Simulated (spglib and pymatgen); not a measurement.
```
CELL_PARAMETERS angstrom
     -1.71316     1.96026     6.21877
      1.71316    -1.96026     6.21877
      1.71316     1.96026    -6.21877
ATOMIC_POSITIONS crystal
  Sr 0.14873 0.64873 0.50000
  Ca 0.85309 0.35309 0.50000
  Cu 0.49987 0.99987 0.50000
  O  0.34468 0.84468 0.50000
  O  0.66018 0.16018 0.50000
  O  0.99345 0.99345 0.00000
```

Question: Write the same structure as an XYZ file.

Answer: 
```xyz
6
Lattice="-1.7132 1.9603 6.2188 1.7132 -1.9603 6.2188 1.7132 1.9603 -6.2188" Properties=species:S:1:pos:R:3 pbc="T T T"
Sr     1.7132     0.0000     1.8498
Ca     0.0000     1.9603     4.3916
Cu     1.7132     0.0000     6.2171
O      1.7132     0.0000     4.2870
O      0.0000     1.9603     1.9922
O      0.0000     0.0000    12.3561
```

The structure is the DFT-relaxed one (GGA, GGA+U or r2SCAN) of Materials Project entry mp-1218361. Worked out with spglib and pymatgen to 0.01 Å.
